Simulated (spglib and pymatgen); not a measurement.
A powder of ScInCu$_{4}$ is cubic.

Simulated powder pattern, Mo Kα, λ = 0.71073 Å (kinematic, ideal powder, no thermal factors, no anomalous dispersion; the 18 strongest lines at most, above 1 %, up to 2θ = 45°):

| 2θ (°) | I/Imax (%) |
|---|---|
| 10.07 | 8.0 |
| 11.63 | 7.2 |
| 16.48 | 30 |
| 19.35 | 100 |
| 20.22 | 36 |
| 23.39 | 2.9 |
| 25.52 | 2.3 |
| 26.20 | 3.4 |
| 28.75 | 12 |
| 30.54 | 32 |
| 33.32 | 26 |
| 34.89 | 1.6 |
| 35.41 | 1.7 |
| 37.39 | 4.8 |
| 38.82 | 10 |
| 39.29 | 12 |
| 44.57 | 5.2 |

Question: Index the lines and give the lattice centring and cell parameters.

Answer: With 1/d² = (h² + k² + l²)/a², the values of sin²θ stand in the ratios 3 : 4 : 8 : 11 : 12 : 16 : 19 : 20 : 24 : 27 : 32 : 35 : 36 : 40 : 43 : 44 : 56. Centring F, a = b = c = 7.012 Å, α = β = γ = 90.00°. Lines: 10.07° (111), 11.63° (200), 16.48° (220), 19.35° (311), 20.22° (222), 23.39° (400), 25.52° (331), 26.20° (420), 28.75° (422), 30.54° (511)+(333), 33.32° (440), 34.89° (531), 35.41° (442)+(600), 37.39° (620), 38.82° (533), 39.29° (622), 44.57° (642). The structure behind the pattern has space group F-43m (No. 216); the lines alone need not fix it.

The structure is the DFT-relaxed one (GGA, GGA+U or r2SCAN) of Materials Project entry mp-13240. By spglib and pymatgen, symprec 0.01 Å.
